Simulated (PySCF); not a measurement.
Gas-phase reaction: 4 CH3CN ⇌ 4 HCN + C4H8 (isobutene)

Energies from PySCF, thermal terms from the rigid-rotor harmonic-oscillator model, ideal gas at 1 bar. Table values come from the NASA 1993 polynomials. † marks an energy on the PBE0/def2-TZVP geometry and frequencies. CCSD(T) freezes the core. All species are closed-shell singlets. B3LYP is the form with VWN-RPA correlation. For this reaction the table lies outside the span of B3LYP, M06-2X, MP2, PBE0, r2SCAN, ωB97M-V, ωB97X-V in their largest bases here; which side is off was not settled. CCSD(T) isn't extrapolated to the basis-set limit. The harmonic model lacks anharmonicity and excited electronic states, which grow with temperature; levels with a mode under 35 cm⁻¹ are left out. Internal rotation in C4H8 (isobutene) is treated as a harmonic vibration of one conformer, which makes the entropy rough. The table's entry may be an old estimate for CH3CN (not checked at source).

ΔH° and ΔS° at 298 K: table 265 kJ, 127 J/K; B3LYP/def2-TZVP† 228 kJ, 125 J/K; BLYP/def2-TZVP† 213 kJ, 125 J/K; CCSD(T)/def2-SVP† 205 kJ, 125 J/K.

With the heat capacities included, give log10 K at 500, 1000, 1600, 1800, 2000 K for each.


```csv
T (K),table,B3LYP/def2-TZVP†,BLYP/def2-TZVP†,CCSD(T)/def2-SVP†
500,-20.9,-17.1,-15.6,-14.8
1000,-6.7,-4.9,-4.1,-3.7
1600,-1.4,-0.2,0.3,0.6
1800,-0.4,0.7,1.1,1.3
2000,0.4,1.4,1.8,2.0
```
Ten kJ in ΔG° is worth 1.04 decades in K at 500 K and 0.26 at 2000 K. Holding ΔH° and ΔS° at their 298 K values would give -0.3 (table), 0.6 (B3LYP/def2-TZVP†), 1.0 (BLYP/def2-TZVP†) at 2000 K.
